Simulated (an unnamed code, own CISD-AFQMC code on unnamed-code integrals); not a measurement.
H2OSi, SMILES `O[SiH]` (H–O–Si–H torsion 0°) (charge 0, multiplicity 1).

Cartesian coordinates (Å):
```xyz
4

O     -0.9013     0.3491    -0.0095
Si     0.6814     0.8246    -0.0070
H     -1.1026    -0.5895     0.0019
H      1.3226    -0.5842     0.0146
```
Charge 0, multiplicity 1.

Frozen-core correlation energies in cc-pVDZ at a geometry from PBE0-D3(BJ)/def2-TZVP, on an HF energy of -364.94500 Ha (<S^2> = 0.00, restricted and unstable towards unrestricted orbitals). Wave-function levels are from the unnamed code, the walk from an own CISD-AFQMC code on the unnamed code integrals (time step 0.005/Ha, trial state from CCSD amplitudes, largest double 0.08).

```
level    correlation energy (mHa)
-------  ------------------------
MP2                        -273.9
CCSD                       -297.8
CCSD(T)                    -304.9
CCSDTQ                     -306.3
```

What correlation energy does phaseless AFQMC give, and where does it lie among these levels?

-306.5 ± 0.3 mHa (one standard error). AFQMC minus each level: MP2 -32.6 mHa, CCSD -8.7 mHa, CCSD(T) -1.6 mHa, CCSDTQ -0.3 mHa.
